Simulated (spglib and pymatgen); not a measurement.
Space group R-3m, hexagonal axes (No. 166); a = b = 4.5779 Å, c = 37.4184 Å, α = β = 90.00°, γ = 120.00°

```csv
atom,site,symmetry,x,y,z
Rb,3b,-3m,0.0000,0.0000,0.5000
Cd,6c,3m,0.0000,0.0000,0.0862
Cd,6c,3m,0.0000,0.0000,0.3027
As,6c,3m,0.0000,0.0000,0.2310
As,3a,-3m,0.0000,0.0000,0.0000
```

Question: Generate every atomic position in the conventional cell.

Answer: 24 atoms, in fractional coordinates:

```
atom       x       y       z
----  ------  ------  ------
Rb    0.0000  0.0000  0.5000
Rb    0.3333  0.6667  0.1667
Rb    0.6667  0.3333  0.8333
Cd    0.0000  0.0000  0.0862
Cd    0.0000  0.0000  0.9138
Cd    0.3333  0.6667  0.5805
Cd    0.3333  0.6667  0.7529
Cd    0.6667  0.3333  0.2471
Cd    0.6667  0.3333  0.4195
Cd    0.0000  0.0000  0.3027
Cd    0.0000  0.0000  0.6973
Cd    0.3333  0.6667  0.3640
Cd    0.3333  0.6667  0.9694
Cd    0.6667  0.3333  0.0306
Cd    0.6667  0.3333  0.6360
As    0.0000  0.0000  0.2310
As    0.0000  0.0000  0.7690
As    0.3333  0.6667  0.4357
As    0.3333  0.6667  0.8977
As    0.6667  0.3333  0.1023
As    0.6667  0.3333  0.5643
As    0.0000  0.0000  0.0000
As    0.3333  0.6667  0.6667
As    0.6667  0.3333  0.3333
```

The structure is the DFT-relaxed one (GGA, GGA+U or r2SCAN) of Materials Project entry mp-1086664. Analysis: spglib and pymatgen, 0.01 Å.
